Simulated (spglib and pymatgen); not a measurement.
Space group R-3, hexagonal axes (No. 148); a = b = 5.129 Å, c = 14.084 Å, α = β = 90.00°, γ = 120.00°

```
atom  site  symmetry       x       y       z
----  ----  --------  ------  ------  ------
Ti      6c        3.  0.0000  0.0000  0.1456
Zn      6c        3.  0.0000  0.0000  0.3607
O      18f         1  0.3489  0.0374  0.0879
```

With the formal charges Ti +4, Zn +2, O -2, give the electrostatic site potentials and the Ewald energy per formula unit.

Ewald energy -185.95 eV per TiZnO3 (-17942 kJ/mol). Potentials: Ti (6c) -42.58 V, Zn (6c) -25.62 V, O (18f) 25.06 V (zero of potential: the cell average). This is the point-charge term alone, without repulsion, polarisation or covalency.

Structure: Materials Project mp-14142, relaxed with DFT. Analysis: spglib and pymatgen, 0.01 Å.
